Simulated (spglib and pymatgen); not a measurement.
## CdAg: a form to analyse

Space group Amm2 (No. 38); a = 4.760 Å, b = 2.951 Å, c = 5.400 Å, α = β = γ = 90.00°

```json
[
 {"atom": "Cd", "site": "2b", "symmetry": "mm2", "x": "0.5000", "y": "0.5000", "z": "0.1606"},
 {"atom": "Ag", "site": "2a", "symmetry": "mm2", "x": "0.0000", "y": "0.0000", "z": "0.3394"}
]
```

Compute the powder pattern for Mo Kα radiation (λ = 0.71073 Å).

Simulated powder pattern, Mo Kα, λ = 0.71073 Å (kinematic, ideal powder, no thermal factors, no anomalous dispersion; the 30 strongest lines at most, above 1 %, up to 2θ = 45°):

```tsv
2θ (°)	d (Å)	I/Imax (%)	hkl
15.12	2.700	10	(002)
15.78	2.589	28	(011)
17.18	2.380	40	(200)
17.41	2.349	62	(102)
17.98	2.275	100	(111)
22.96	1.785	6.5	(202)
23.40	1.752	19	(211)
26.74	1.537	21	(013)
27.87	1.475	9.5	(020)
30.12	1.368	12	(302)
30.46	1.353	21	(311)
30.52	1.350	2.8	(004)
31.76	1.299	7.6	(104)
31.86	1.295	2.3	(022)
31.96	1.291	24	(213)
32.93	1.254	11	(220)
33.05	1.249	18	(122)
34.75	1.190	4.6	(400)
35.23	1.174	3.5	(204)
36.42	1.137	3.0	(222)
38.10	1.089	1.3	(402)
38.38	1.081	3.8	(411)
40.44	1.028	3.4	(304)
41.50	1.003	8.2	(322)
41.81	0.996	1.9	(024)
41.98	0.992	8.7	(115)
42.76	0.975	5.6	(124)
43.09	0.968	1.3	(031)
44.02	0.948	5.9	(131)
44.38	0.941	7.9	(413)
```

Coordinates from mp-1226728 of the Materials Project (computed, not measured). By spglib and pymatgen, symprec 0.01 Å.
